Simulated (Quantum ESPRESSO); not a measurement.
**KZnClF₂ (changed cell): field gradients at the nuclei**

```yaml
crystal:
  lattice:
    - [4.83699, 0.00000, 0.00000]
    - [0.00000, 4.22712, 0.00000]
    - [0.00000, 0.00000, 4.22712]
  atoms:
    - { symbol: K, position: [0.00000, 0.00000, 0.00000] }
    - { symbol: Zn, position: [0.50000, 0.50000, 0.50000] }
    - { symbol: Cl, position: [0.00000, 0.50000, 0.50000] }
    - { symbol: F, position: [0.50000, 0.00000, 0.50000] }
    - { symbol: F, position: [0.50000, 0.50000, 0.00000] }
```
The cell was made here from a computed Materials Project entry: one of 3 F replaced by Cl, cell and atoms relaxed (PBE without dispersion, pw.x of a modified build of Quantum ESPRESSO, symmetry kept). The parent is KZnF3 in Pm-3m; whether this form has been observed was not checked. The swapped cell is a model, not a known phase. Stability against distortions was not tested.

Computed: field gradients by PBE PAW (JTH datasets; density from pw.x of Quantum ESPRESSO, gradients reconstructed from it by a script), 25 Ha, k-mesh 6×6×6 through Γ.

```csv
site,site symmetry,Vzz (a.u.),η_Q,∣C_Q∣ (MHz)
K (atom 1),4/mmm,0.133,0.00,1.82 (³⁹K)
Zn (atom 2),4/mmm,0.127,0.00,4.49 (⁶⁷Zn)
Cl (atom 3),4/mmm,1.332,0.00,25.6 (³⁵Cl)
"F (atoms 4, 5)",mmm,1.214,0.06,–
```

Quadrupole moments taken as inputs (sizes, barn, from the tables of PySCF and pymatgen): ³⁹K 0.0585, ⁶⁷Zn 0.15, ³⁵Cl 0.0817.

Convention: |Vzz| is the largest principal value, η_Q = (Vxx − Vyy)/Vzz, |C_Q| = |eQVzz/h|. Cores are frozen. Against all-electron runs on small test molecules, this scheme's |Vzz| missed by +10 % on K, +4 % on Zn, −3 to −9 % on Cl, −6 to +4 % (−29 % in KF) on F.
